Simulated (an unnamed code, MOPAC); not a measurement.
Breaking a bond: NaH, singlet.

Levels of theory: RMP2 = MP2 on RHF/cc-pVDZ, frozen core in the unnamed code; RCCSD(T) = CCSD(T) on RHF/cc-pVDZ, frozen core (unnamed code); PM7, restricted, heats of formation (MOPAC).

Energies are in kcal/mol, each relative to the lowest point of its own curve near equilibrium.

| R / Å | RMP2 | RCCSD(T) | PM7 |
|---|---|---|---|
| 1.42 | 24.2 | 24.0 | 1.6 |
| 1.51 | 14.4 | 14.3 | 0.0 |
| 1.64 | 5.6 | 5.7 | 2.6 |
| 1.68 | 3.9 | 4.0 | 4.3 |
| 1.77 | 1.3 | 1.4 | 9.3 |
| 1.83 | 0.4 | 0.5 | 13.4 |
| 1.89 | 0.0 | 0.0 | 17.8 |
| 1.94 | 0.0 | 0.0 | 21.8 |
| 2.00 | 0.3 | 0.3 | 26.7 |
| 2.08 | 1.2 | 1.0 | 33.6 |
| 2.20 | 3.3 | 2.9 | 44.1 |
| 2.39 | 7.8 | 6.9 | 60.4 |
| 2.58 | 13.1 | 11.5 | 75.5 |
| 2.86 | 21.3 | 18.4 | 94.7 |
| 3.09 | 27.9 | 23.5 | 107.6 |
| 3.48 | 38.1 | 30.5 | 124.9 |
| 3.78 | 44.9 | 34.1 | 130.0 |
| 4.14 | 51.8 | 36.7 | 134.9 |
| 4.63 | 58.8 | 38.3 | 140.3 |
| 5.17 | 63.5 | 39.0 | 145.0 |
| 5.63 | 64.9 | 39.2 | 148.3 |
| 6.59 | 61.7 | 39.3 | 153.8 |
| 7.67 | 47.0 | 39.3 | — |

At the longest distance, 7.67 Å, RMP2 lies highest above its minimum (47.0 kcal/mol) and RCCSD(T) lowest (39.3 kcal/mol).

The RMP2 curve passes through a maximum at 5.63 Å and then falls by 18.0 kcal/mol up to the last usable point.

Dashes: no converged value, or the column stops at the first point that the program doubted or that broke a chosen test of continuity, which isn't proof of a fault.

The restricted form behind RMP2, PM7 keeps the bonding electrons paired and can't separate into open-shell fragments. The T1 diagnostic of CCSD on the restricted reference of RMP2 exceeds 0.045 at 2.39 to 7.67 Å. With two correlated electrons CCSD is exact in the basis where it finds the lowest root (RCCSD(T)).
